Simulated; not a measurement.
Input for the program: R-BLYP/def2-TZVPP on C4H6 (SMILES C#CCC).

Input for the program:
```yaml
crystal:
  periodic: [false, false, false]
  atoms:
    - {symbol: C, position_ang: [1.95752475, -0.73622808, -1.04049810]}
    - {symbol: C, position_ang: [1.01755112, -0.54569289, -0.31902783]}
    - {symbol: C, position_ang: [-0.13614256, -0.29266000, 0.53495757]}
    - {symbol: C, position_ang: [-1.11407963, 0.72403245, -0.06854024]}
    - {symbol: H, position_ang: [2.79175140, -0.90930173, -1.67439231]}
    - {symbol: H, position_ang: [0.21353401, 0.06309295, 1.50853879]}
    - {symbol: H, position_ang: [-0.65384669, -1.23795805, 0.72229921]}
    - {symbol: H, position_ang: [-1.95904817, 0.88151641, 0.60330849]}
    - {symbol: H, position_ang: [-1.49583905, 0.37090269, -1.02668789]}
    - {symbol: H, position_ang: [-0.62140519, 1.68229628, -0.23434061]}
basis:
  gaussian:
    orbitals: def2-TZVPP
hamiltonian:
  xc: {name: BLYP}
scf: {lower_state_search: off}
```

The head of its log:

```
WARN dft: RAYON_NUM_THREADS=2 ignored (pool sized by the plan → 2); use --threads N
Functional definition: BLYP
these checks for a lower state are left out or cut short: stability, starts, cluster_reference, orbital_swaps, neighbouring_geometries, increment
integrals: 0.09 GiB planned
1074 factors; their error is unknown
mean field: 0.84 GiB planned
mean field evaluation 1: about -4228.8702 eV, gradient 7.8e1 eV
mean field evaluation 2: about -4206.9445 eV, gradient 1.2e2 eV
```

Predict the final total energy.

-155.9496 hartree.
